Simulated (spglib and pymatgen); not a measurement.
**Ba₂CuTeO₆: a form to analyse**

Ba₂CuTeO₆: tetragonal, a = 5.5972 Å, b = 5.5972 Å, c = 8.7385 Å, α = 90.00°, β = 90.00°, γ = 90.00°.

**Question.** Give the spacings of the planes (223) and (-2 0 3) and the angle between them.

**Answer.** d(223) = 1.637 Å, d(-2 0 3) = 2.018 Å, angle between normals 91.9°; both lie in the zone [3 -6 2].

**Question.** Give the spacings of the planes (-2 2 3) and (0 -1 3) and the angle between them.

**Answer.** d(-2 2 3) = 1.637 Å, d(0 -1 3) = 2.584 Å, angle between normals 76.8°; both lie in the zone [962].

**Question.** Give the spacings of the planes (021) and (3 1 -2) and the angle between them.

**Answer.** d(021) = 2.665 Å, d(3 1 -2) = 1.640 Å, angle between normals 80.5°; both lie in the zone [-5 3 -6].

The structure is the DFT-relaxed one (GGA, GGA+U or r2SCAN) of Materials Project entry mp-10335. Worked out with spglib and pymatgen to 0.01 Å.
